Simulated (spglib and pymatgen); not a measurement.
Given:

```xyz
20
Lattice="7.5001 0.0000 0.0000 0.0000 8.6674 2.8251 0.0000 -8.6674 2.8251" Properties=species:S:1:pos:R:3 pbc="T T T"
Ta     4.9339     4.3337     2.7012
Ta     2.5662    -4.3337     2.7012
Ta     7.4579     4.3337     4.2132
Ta     0.0422    -4.3337     4.2132
Ta     5.3979    -5.7734     2.8298
Ta     2.1022     5.7734     2.8298
Ta     2.1022     2.8940     2.8298
Ta     5.3979    -2.8940     2.8298
Ta     0.7836    -6.7897     2.7907
Ta     6.7165     6.7897     2.7907
Ta     6.7165     1.8777     2.7907
Ta     0.7836    -1.8777     2.7907
S      6.2128     0.7149     4.9054
S      1.2873    -0.7149     4.9054
S      1.2873     0.7149     2.0803
S      6.2128    -0.7149     2.0803
S      4.3852     2.0303     2.0915
S      3.1149    -2.0303     2.0915
S      3.1149     2.0303     4.9166
S      4.3852    -2.0303     4.9166
```

**Question.** Reduce this cell to its standard setting and name the space group.

**Answer.** Orthorhombic, point group mm2, Pearson symbol oS40; the primitive cell holds 20 atoms. Sites, in one of the equivalent choices of origin:

Space group Aem2 (No. 39); a = 7.5001 Å, b = 17.3348 Å, c = 5.6502 Å, α = 90.00°, β = 90.00°, γ = 90.00°

| atom | site | symmetry | x | y | z |
|---|---|---|---|---|---|
| Ta | 4c | .m. | 0.6578 | 0.2500 | 0.4781 |
| Ta | 4c | .m. | 0.0056 | 0.2500 | 0.2457 |
| Ta | 8d | 1 | 0.7197 | 0.1670 | 0.0008 |
| Ta | 8d | 1 | 0.1045 | 0.1083 | 0.9939 |
| S | 8d | 1 | 0.1716 | 0.0412 | 0.3682 |
| S | 8d | 1 | 0.5847 | 0.1171 | 0.3702 |

Coordinates from mp-1826 of the Materials Project (computed, not measured). (spglib and pymatgen; tolerance 0.01 Å.)
